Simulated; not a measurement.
# Ni/C/Ni: conductance against the thickness of the layer, part 2 of 9

How fast does the current through Ni/C/Ni fall with each added layer? Both electrodes are Ni fcc(111); the barrier is C diamond(111) (whole bilayers). In the first transport cell, after relaxation, the nearest pair of electrode and barrier is Ni–C at 1.96 Å, along the normal, at the lower face and Ni–C at 1.96 Å, along the normal, at the upper one. All share a net of side 2.524 Å, which strains the lower electrode by +1.4 % and the barrier by +0.0 %, against typed lattice constants near PBE's. The first steps treat the bulk electrodes alone.

PBE DFT, plane waves, PAW files (the session's first sound run).

So far: The starting structure; Layer spacing of the electrode.

## 3. Relaxing the interfaces

System of this step: Ni/C/Ni. The cell holds 16 atoms: 8 Ni and 8 C. Its edges and angles: a = 2.524 Å, b = 2.524 Å, c = 38.873 Å, α = 90.0°, β = 90.0°, γ = 120.0°. Vacuum lies along c.

Tunnelling depends exponentially on distance, so the interfaces are relaxed first. A short slab in vacuum serves: only the barrier and the layers next to it are taken over, and later cells can add or drop layers in the barrier's middle. The dipole correction removes the field that unlike faces would set up across the vacuum.

input.yaml reads:

```yaml
crystal:
  lattice:
    - [2.524, 0.0, 0.0]
    - [-1.262, 2.1858481192, 0.0]
    - [0.0, 0.0, 38.8730631396]
  atoms:
    - { symbol: Ni, position: [0.0, 0.0, 0.2057980348], spin: 0.7 }
    - { symbol: Ni, position: [0.33333333, 0.66666667, 0.2575633882], spin: 0.7 }
    - { symbol: Ni, position: [0.66666667, 0.33333333, 0.3093287416], spin: 0.7 }
    - { symbol: Ni, position: [0.0, 0.0, 0.361094095], spin: 0.7 }
    - { symbol: C, position: [0.0, 0.0, 0.4138298414] }
    - { symbol: C, position: [0.33333333, 0.66666667, 0.4270867889] }
    - { symbol: C, position: [0.33333333, 0.66666667, 0.4668576313] }
    - { symbol: C, position: [0.66666667, 0.33333333, 0.4801145788] }
    - { symbol: C, position: [0.66666667, 0.33333333, 0.5198854212] }
    - { symbol: C, position: [0.0, 0.0, 0.5331423687] }
    - { symbol: C, position: [0.0, 0.0, 0.5729132111] }
    - { symbol: C, position: [0.33333333, 0.66666667, 0.5861701586] }
    - { symbol: Ni, position: [0.33333333, 0.66666667, 0.638905905], spin: 0.7 }
    - { symbol: Ni, position: [0.66666667, 0.33333333, 0.6906712584], spin: 0.7 }
    - { symbol: Ni, position: [0.0, 0.0, 0.7424366118], spin: 0.7 }
    - { symbol: Ni, position: [0.33333333, 0.66666667, 0.7942019652], spin: 0.7 }
magnetization:
  spin_polarized: true
kpoints:
  mp_grid: { grid: [12, 12, 1] }
scf:
  occupations: { method: fermi_dirac, width: 0.1 }
  max_iter: 150
hamiltonian:
  xc: pbe
efield:
  axis: 3
  dipole_correction: true
relax:
  f_tol: 0.04
  max_steps: 60
output:
  forces: true
```

On the command line:

```bash
> dft run input.yaml --threads 4 --pin off --max-ram 12288MiB --backend cpu --events-out ev --progress --plain --runs-dir out
```

Numbers of over 12 decimals in the logs are rounded to 6 here.

What it wrote:

```text
[...]
Crystal: 16 atoms, lattice volume = 214.466 Å³
Basis set: ecut = 420 eV, 4239 PW (Γ), exchange–correlation on 36×36×540 points (8 copies of the dense FFT grid, shifted against one another)
Bands: 109, of which v1, the nominal top of the filled ones, is band 88 counted from 1 (87 counted from 0)
Symmetry: 6 space group operations
k-points: 19 of 144 (time reversal used)
[...]
Starting moments: Σ|m| = 5.6 μB on 8 of 16 sites
[...]
SCF iter   1: F=—  HF=-48717.527012 eV  |F-HF|=—  |Δ(HF+E_count)|=         —  Δρ=5.19e-2 (↑3.67e-2 ↓5.19e-2)  dr2=3.63e1  dr2_m=6.30e-1  M=6.091 μB ∫|m|=6.358 μB  β_m=1.00  ethr=3.10e-3  p=0.000 e·Å  D=4.62e-13 V/Å  ΔV_dip=-0.00 eV  dr2_dipole=7.61e-6  V_vac-E_F(+/−)=7.56/7.56 eV  ⟨swp⟩=7.1  Hψ=16979  notcnv=0  defer=132
[...]
efield: sawtooth ramp at fractional position 0.9500 (placed from the atoms, in the widest stretch of the axis that holds none; the zero of the levels goes with the place), width 0.1000; the density the first Hamiltonian is built on has a dipole p = 0.000 e·Å; the dipole correction subtracts the counter field D = 4.62e-13 V/Å, which shifts the + side's vacuum level by -0.00 eV against the − side's; the planar-averaged density in the ramp window peaks in size at 9.2e-6 e/Å³
[...]
spin=Collinear: LDOS preconditioning applied to the charge; magnetization (m = ρ↑ − ρ↓) channel mixes plain (no charge-response kernel on spin).
SCF iter   2: F=—  HF=-48716.871680 eV  |F-HF|=—  |Δ(HF+E_count)|=   6.55e-1  Δρ=2.49e-2 (↑2.49e-2 ↓2.46e-2)  dr2=1.90e1  dr2_m=9.02e-3  M=5.982 μB ∫|m|=6.516 μB  β_m=0.41  ethr=3.10e-3  p=-0.000 e·Å  D=-4.61e-6 V/Å  ΔV_dip=0.00 eV  dr2_dipole=6.32e-6  V_vac-E_F(+/−)=6.61/6.61 eV  ⟨swp⟩=2.7  Hψ=6991  notcnv=0  defer=311
density mixer auto → msr1: a metal under ldos (density of states about μ 2.77 of a free-electron gas's, 32 screened modes)
SCF iter   3: F=—  HF=-48719.994713 eV  |F-HF|=—  |Δ(HF+E_count)|=    3.12e0  Δρ=2.23e-2 (↑2.23e-2 ↓1.10e-2)  dr2=3.75e0  dr2_m=1.74e-1  M=5.638 μB ∫|m|=6.473 μB  β_m=0.39  ethr=3.10e-3  p=0.000 e·Å  D=3.67e-6 V/Å  ΔV_dip=-0.00 eV  dr2_dipole=2.50e-6  V_vac-E_F(+/−)=5.66/5.66 eV  ⟨swp⟩=2.8  Hψ=6811  notcnv=0  defer=311
[...]
SCF iter  15: F=-48720.959349 eV  HF=-48720.959356 eV  |F-HF|=7.13e-6  |Δ(HF+E_count)|=   1.56e-6  Δρ=1.35e-5 (↑8.27e-6 ↓1.35e-5)  dr2=6.75e-6  dr2_m=1.30e-7  M=4.123 μB ∫|m|=4.828 μB  ethr=2.96e-9  p=-0.000 e·Å  D=-5.08e-7 V/Å  ΔV_dip=0.00 eV  dr2_dipole=8.21e-7  V_vac-E_F(+/−)=5.01/5.01 eV  ⟨swp⟩=2.8  Hψ=14869  notcnv=0
SCF 1 converged in 15 iterations: F = -48720.959349 eV  dr2 = 6.75e-6
[...]
relax step   1: F+E_penalty+E_count = -48720.95934864 eV  Δ(F+E_penalty+E_count) = +0.000e0 eV  max|allowed force component| = 1.913e0 eV/Å  Δτ_max = 0.0000 Å  (15 SCF iters, dr2 threshold 4.00e-5 eV, accepted)
[...]
SCF iter   1: F=—  HF=-48721.053061 eV  |F-HF|=—  |Δ(HF+E_count)|=         —  Δρ=1.08e-2 (↑7.17e-3 ↓1.08e-2)  dr2=3.00e-1  dr2_m=8.21e-2  M=4.086 μB ∫|m|=4.779 μB  β_m=1.00  ethr=1.65e-4  p=-0.000 e·Å  D=-5.08e-7 V/Å  ΔV_dip=0.00 eV  dr2_dipole=1.40e-8  V_vac-E_F(+/−)=4.98/4.98 eV  ⟨swp⟩=1.6  Hψ=16617  notcnv=0  defer=250
efield: sawtooth ramp at fractional position 0.9500 (handed on by an earlier solve), width 0.1000; the density the first Hamiltonian is built on has a dipole p = -0.000 e·Å; the dipole correction subtracts the counter field D = -5.08e-7 V/Å, which shifts the + side's vacuum level by +0.00 eV against the − side's; the planar-averaged density in the ramp window peaks in size at 1.8e-5 e/Å³
[...]
SCF iter   2: F=—  HF=-48721.098314 eV  |F-HF|=—  |Δ(HF+E_count)|=   4.53e-2  Δρ=4.42e-3 (↑4.42e-3 ↓4.28e-3)  dr2=7.93e-2  dr2_m=5.24e-4  M=4.078 μB ∫|m|=4.767 μB  β_m=0.32  ethr=1.65e-4  p=-0.000 e·Å  D=-6.66e-8 V/Å  ΔV_dip=0.00 eV  dr2_dipole=1.46e-8  V_vac-E_F(+/−)=4.94/4.94 eV  ⟨swp⟩=1.7  Hψ=4676  notcnv=0  defer=261
[...]
SCF iter   8: F=-48721.112242 eV  HF=-48721.112252 eV  |F-HF|=9.55e-6  |Δ(HF+E_count)|=   6.71e-7  Δρ=2.65e-5 (↑1.93e-5 ↓2.65e-5)  dr2=9.56e-6  dr2_m=2.90e-7  M=4.076 μB ∫|m|=4.763 μB  ethr=4.14e-8  p=0.000 e·Å  D=9.06e-7 V/Å  ΔV_dip=-0.00 eV  dr2_dipole=9.39e-7  V_vac-E_F(+/−)=5.01/5.01 eV  ⟨swp⟩=2.9  Hψ=12476  notcnv=0
SCF 2 converged in 8 iterations: F = -48721.112242 eV  dr2 = 9.56e-6
[...]
relax step   2: F+E_penalty+E_count = -48721.11224203 eV  Δ(F+E_penalty+E_count) = -1.529e-1 eV  max|allowed force component| = 6.395e-1 eV/Å  Δτ_max = 0.0855 Å  (8 SCF iters, dr2 threshold 1.00e-4 eV, accepted)
SCF iter   1: F=—  HF=-48721.145880 eV  |F-HF|=—  |Δ(HF+E_count)|=         —  Δρ=3.77e-3 (↑2.95e-3 ↓3.77e-3)  dr2=4.61e-2  dr2_m=8.91e-3  M=4.071 μB ∫|m|=4.748 μB  β_m=1.00  ethr=1.91e-4  p=0.000 e·Å  D=9.07e-7 V/Å  ΔV_dip=-0.00 eV  dr2_dipole=2.51e-7  V_vac-E_F(+/−)=4.98/4.98 eV  ⟨swp⟩=4.3  Hψ=9780  notcnv=0  defer=280
[...]
SCF iter   8: F=-48721.146253 eV  HF=-48721.146272 eV  |F-HF|=1.97e-5  |Δ(HF+E_count)|=   2.75e-6  Δρ=5.66e-5 (↑2.31e-5 ↓5.66e-5)  dr2=1.60e-5  dr2_m=9.79e-7  M=4.050 μB ∫|m|=4.724 μB  ethr=3.65e-9  p=-0.000 e·Å  D=-1.59e-6 V/Å  ΔV_dip=0.00 eV  dr2_dipole=4.75e-6  V_vac-E_F(+/−)=5.01/5.01 eV  ⟨swp⟩=2.6  Hψ=15441  notcnv=0
SCF 3 converged in 8 iterations: F = -48721.146253 eV  dr2 = 1.60e-5
relax step   3: F+E_penalty+E_count = -48721.14625270 eV  Δ(F+E_penalty+E_count) = -3.401e-2 eV  max|allowed force component| = 2.287e-1 eV/Å  Δτ_max = 0.0312 Å  (8 SCF iters, dr2 threshold 2.56e-5 eV, accepted)
[...]
relax step   4: F+E_penalty+E_count = -48721.14890907 eV  Δ(F+E_penalty+E_count) = -2.656e-3 eV  max|allowed force component| = 5.810e-2 eV/Å  Δτ_max = 0.0101 Å  (8 SCF iters, dr2 threshold 5.85e-6 eV, accepted)
SCF iter   1: F=—  HF=-48721.149176 eV  |F-HF|=—  |Δ(HF+E_count)|=         —  Δρ=5.07e-4 (↑4.06e-4 ↓5.07e-4)  dr2=2.26e-3  dr2_m=1.86e-4  M=4.045 μB ∫|m|=4.719 μB  β_m=1.00  ethr=9.87e-6  p=0.000 e·Å  D=5.14e-7 V/Å  ΔV_dip=-0.00 eV  dr2_dipole=4.50e-8  V_vac-E_F(+/−)=5.00/5.00 eV  ⟨swp⟩=2.7  Hψ=7518  notcnv=0  defer=302
[...]
SCF iter  15: F=-48721.149109 eV  HF=-48721.149109 eV  |F-HF|=1.02e-7  |Δ(HF+E_count)|=   2.60e-9  Δρ=2.69e-6 (↑6.50e-7 ↓2.69e-6)  dr2=9.09e-8  dr2_m=2.49e-9  M=4.047 μB ∫|m|=4.720 μB  ethr=9.48e-12  p=0.000 e·Å  D=2.53e-7 V/Å  ΔV_dip=-0.00 eV  dr2_dipole=1.24e-8  V_vac-E_F(+/−)=5.00/5.00 eV  ⟨swp⟩=1.4  Hψ=8756  notcnv=0
SCF 5 converged in 15 iterations: F = -48721.149109 eV  dr2 = 9.09e-8
relax step   5: F+E_penalty+E_count = -48721.14910859 eV  Δ(F+E_penalty+E_count) = -1.995e-4 eV  max|allowed force component| = 2.922e-3 eV/Å  Δτ_max = 0.0059 Å  (15 SCF iters, accepted)
an SCF from ferrimagnetic starting moments (-0.74, -0.74, -0.70, 0.70, 0.00, 0.00, 0.00, 0.00, 0.00, 0.00, 0.00, 0.00, 0.70, 0.70, 0.74, 0.74 Bohr magnetons, atom by atom) was not made, so that it is not known whether that order lies lower: the deck asks for what bars it, or types moments that do (magnetization.spin_polarized, in the input reference, names some of the keys), or the run goes by scf.lower_state_search: light, the default, which as a rule tries one only behind a close that has lost an order of both signs, or on which an open d or half-filled 4f shell of a PAW file has lost a moment that was set nearer to Hund's than to what is left; [rest of the remark cut]
SCF converged after 15 iterations
Magnetization: 4.0471 μB (90.0235 up, 85.9765 down)
Absolute magnetization: 4.7245 μB (∫|ρ↑−ρ↓|, with the PAW one-centre terms)
[...]
Per-site moments (μB) at R_I (Å): [(0.738294, 1.015442), (0.742758, 1.015442), (0.561910, 1.024913), (0.127023, 0.809697), (-0.00700454, 0.630512), (-0.000100538, 0.630512), (-0.000956446, 0.635575), (-0.000404001, 0.635575), (-0.000404009, 0.635575), (-0.000956361, 0.635575), (-0.000100497, 0.630512), (-0.00700437, 0.630512), (0.127028, 0.809695), (0.561912, 1.024900), (0.742758, 1.015435), (0.738298, 1.015435)]
Free energy (F): -48721.149109 eV
[...]
Internal energy: -48720.708853 eV  (E = F + TS)
E sigma→0 (E₀):  -48720.928981 eV
Entropy (-TS):   -0.440255 eV (-27.516 meV/atom)
Fermi energy:    8.315378 eV
Dipole field:    D = 0.000145 V/Å  (p = 0.000172 e·Å, saw-weighted, corrected)
Work function:   Φ+ = 5.0002 eV   Φ− = 5.0060 eV
Levels:          The Fermi level and band energies are counted from a zero that moves with the ramp; work functions are not
[...]
--- Forces (eV/Å), atoms counted from 1 ---
  atom   1  Ni    -0.00000000    -0.00000000    -0.00206450
  atom   2  Ni     0.00000000     0.00000000     0.00136724
  atom   3  Ni     0.00000000     0.00000000     0.00238726
  atom   4  Ni    -0.00000000    -0.00000000    -0.00045986
  atom   5  C     -0.00000000    -0.00000000     0.00121631
  atom   6  C      0.00000000     0.00000000    -0.00287142
  atom   7  C     -0.00000000    -0.00000000    -0.00072433
  atom   8  C      0.00000000     0.00000000     0.00209911
  atom   9  C     -0.00000000    -0.00000000    -0.00210618
  atom  10  C      0.00000000     0.00000000     0.00071112
  atom  11  C     -0.00000000    -0.00000000     0.00292195
  atom  12  C      0.00000000     0.00000000    -0.00129291
  atom  13  Ni     0.00000000     0.00000000     0.00035565
  atom  14  Ni    -0.00000000    -0.00000000    -0.00247802
  atom  15  Ni     0.00000000     0.00000000    -0.00126021
  atom  16  Ni     0.00000000     0.00000000     0.00219104
  max |Σ_I F_I| component: 7.76e-6 eV/Å
--- Relaxed structure (5 steps of the walk, 5 accepted, 0 SCFs on fresh bases) ---
  F+E_penalty+E_count = -48721.14910859 eV   max|allowed force component| = 2.922e-3 eV/Å
  atoms:
    - { symbol: Ni, position: [-1.5351078842820184e-17, -2.949029909160572e-17, 0.208564] }
    - { symbol: Ni, position: [0.333333, 0.666667, 0.259602] }
    - { symbol: Ni, position: [0.666667, 0.333333, 0.311371] }
[...]
- { symbol: C, position: [-1.808072999674905e-17, -2.9490299091605727e-17, 0.414201] }
    - { symbol: C, position: [0.333333, 0.666667, 0.426069] }
    - { symbol: C, position: [0.333333, 0.666667, 0.467010] }
    - { symbol: C, position: [0.666667, 0.333333, 0.479885] }
    - { symbol: C, position: [0.666667, 0.333333, 0.520115] }
    - { symbol: C, position: [-1.8676879687183692e-17, -2.9490299091605727e-17, 0.532990] }
[...]
- { symbol: C, position: [0.333333, 0.666667, 0.585800] }
    - { symbol: Ni, position: [0.333333, 0.666667, 0.636295] }
    - { symbol: Ni, position: [0.666667, 0.333333, 0.688628] }
[...]
- { symbol: Ni, position: [0.333333, 0.666667, 0.791435] }
```

Elapsed: 2.2 min, on 4 threads of Arm Neoverse V2, shared host; peak memory 1.2 GiB; 8.6 min of CPU time.

The steps of the relaxation:

```
step  energy less that of the first step (eV)  largest force component (eV/Å)
   1                                   0.0000                          1.9125
   2                                  -0.1529                          0.6395
   3                                  -0.1869                          0.2287
   4                                  -0.1896                          0.0581
   5                                  -0.1898                          0.0029
```

Forces are held to the 6 operations that the run works with; a distortion that breaks them can't arise in this run.

The atoms that moved most (Å):

```
atom     dx     dy      dz  length
Ni16  0.000  0.000  -0.108   0.108
 Ni1  0.000  0.000   0.108   0.108
 Ni4  0.000  0.000   0.102   0.102
Ni13  0.000  0.000  -0.102   0.102
Ni14  0.000  0.000  -0.079   0.079
 Ni3  0.000  0.000   0.079   0.079
Ni15  0.000  0.000  -0.079   0.079
 Ni2  0.000  0.000   0.079   0.079
```

Numbers from this step:

```
free energy               : -48721.1491 eV
Fermi energy              : 8.315 eV
magnetization             : 4.047 μB
absolute magnetization    : 4.725 μB
work function, upper face : 5.000 eV
work function, lower face : 5.006 eV
dipole moment             : 1.72e-4 e·Å
dipole field              : 1.45e-4 V/Å
```

The largest force component on a free atom ends at 0.0029 eV/Å. The work functions of the outer faces are 5.01 and 5.00 eV.

[end of part 2 of 9]

[Logs are printed without paths, hosts, clocks, repeated set-up lines and the standing remarks that a program may print on its own settings, such as how far it seeks lower states.]

[Hosts, paths, dates, database ids (printed as entryN), source tags and the programs' standing remarks are cut or masked in the printed files.]
